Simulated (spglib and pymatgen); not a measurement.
```yaml
crystal:
  lattice:
    - [-4.12378, 4.12378, 6.10642]
    - [4.12378, -4.12378, 6.10642]
    - [4.12378, 4.12378, -6.10642]
  atoms:
    - { symbol: Cs, position: [0.17889, 0.67889, 0.85778] }
    - { symbol: Cs, position: [0.82111, 0.32111, 0.14222] }
    - { symbol: Cs, position: [0.67889, 0.82111, 0.50000] }
    - { symbol: Cs, position: [0.32111, 0.17889, 0.50000] }
    - { symbol: Cs, position: [0.25000, 0.25000, 0.00000] }
    - { symbol: Cs, position: [0.75000, 0.75000, 0.00000] }
    - { symbol: Zn, position: [0.25000, 0.75000, 0.50000] }
    - { symbol: Zn, position: [0.75000, 0.25000, 0.50000] }
    - { symbol: H, position: [0.44476, 0.94476, 0.72964] }
    - { symbol: H, position: [0.55524, 0.05524, 0.27036] }
    - { symbol: H, position: [0.94476, 0.21512, 0.50000] }
    - { symbol: H, position: [0.05524, 0.78488, 0.50000] }
    - { symbol: H, position: [0.21512, 0.71512, 0.27036] }
    - { symbol: H, position: [0.78488, 0.28488, 0.72964] }
    - { symbol: H, position: [0.71512, 0.44476, 0.50000] }
    - { symbol: H, position: [0.28488, 0.55524, 0.50000] }
    - { symbol: H, position: [0.50000, 0.50000, 0.00000] }
    - { symbol: H, position: [0.00000, 0.00000, 0.00000] }
```

**Question.** Give it as an XYZ file.

**Answer.** 
```xyz
18
Lattice="-4.1238 4.1238 6.1064 4.1238 -4.1238 6.1064 4.1238 4.1238 -6.1064" Properties=species:S:1:pos:R:3 pbc="T T T"
Cs     5.5992     1.4754     0.0000
Cs    -1.4754     2.6484     6.1064
Cs     2.6484     1.4754     6.1064
Cs     1.4754     2.6484     0.0000
Cs     0.0000     0.0000     3.0532
Cs     0.0000     0.0000     9.1596
Zn     4.1238     0.0000     3.0532
Zn     0.0000     4.1238     3.0532
H      5.0708     0.9470     4.0295
H     -0.9470     3.1768     2.0769
H     -0.9470     5.0708     4.0295
H      5.0708    -0.9470     2.0769
H      3.1768    -0.9470     4.0295
H      0.9470     5.0708     2.0769
H      0.9470     3.1768     4.0295
H      3.1768     0.9470     2.0769
H      0.0000     0.0000     6.1064
H      0.0000     0.0000     0.0000
```

Coordinates from mp-643702 of the Materials Project (computed, not measured). (spglib and pymatgen; tolerance 0.01 Å.)
